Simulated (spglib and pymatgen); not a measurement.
## Bi₄(TeSe)₃ in R3m

Space group R3m, hexagonal axes (No. 160); a = b = 4.305 Å, c = 62.011 Å, α = β = 90.00°, γ = 120.00°

| atom | site | symmetry | x | y | z |
|---|---|---|---|---|---|
| Bi | 3a | 3m | 0.0000 | 0.0000 | 0.1986 |
| Bi | 3a | 3m | 0.0000 | 0.0000 | 0.6962 |
| Bi | 3a | 3m | 0.0000 | 0.0000 | 0.3022 |
| Bi | 3a | 3m | 0.0000 | 0.0000 | 0.8048 |
| Te | 3a | 3m | 0.0000 | 0.0000 | 0.3919 |
| Te | 3a | 3m | 0.0000 | 0.0000 | 0.6066 |
| Te | 3a | 3m | 0.0000 | 0.0000 | 0.1092 |
| Se | 3a | 3m | 0.0000 | 0.0000 | 0.9994 |
| Se | 3a | 3m | 0.0000 | 0.0000 | 0.5018 |
| Se | 3a | 3m | 0.0000 | 0.0000 | 0.8896 |

### Question
Generate every atomic position in the conventional cell.

### Answer
30 atoms, in fractional coordinates:

```csv
atom,x,y,z
Bi,0.0000,0.0000,0.1986
Bi,0.3333,0.6667,0.8653
Bi,0.6667,0.3333,0.5319
Bi,0.0000,0.0000,0.6962
Bi,0.3333,0.6667,0.3629
Bi,0.6667,0.3333,0.0295
Bi,0.0000,0.0000,0.3022
Bi,0.3333,0.6667,0.9689
Bi,0.6667,0.3333,0.6355
Bi,0.0000,0.0000,0.8048
Bi,0.3333,0.6667,0.4715
Bi,0.6667,0.3333,0.1381
Te,0.0000,0.0000,0.3919
Te,0.3333,0.6667,0.0586
Te,0.6667,0.3333,0.7252
Te,0.0000,0.0000,0.6066
Te,0.3333,0.6667,0.2733
Te,0.6667,0.3333,0.9399
Te,0.0000,0.0000,0.1092
Te,0.3333,0.6667,0.7759
Te,0.6667,0.3333,0.4425
Se,0.0000,0.0000,0.9994
Se,0.3333,0.6667,0.6661
Se,0.6667,0.3333,0.3327
Se,0.0000,0.0000,0.5018
Se,0.3333,0.6667,0.1685
Se,0.6667,0.3333,0.8351
Se,0.0000,0.0000,0.8896
Se,0.3333,0.6667,0.5563
Se,0.6667,0.3333,0.2229
```

The structure is the DFT-relaxed one (GGA, GGA+U or r2SCAN) of Materials Project entry mp-1227438. (spglib and pymatgen; tolerance 0.01 Å.)
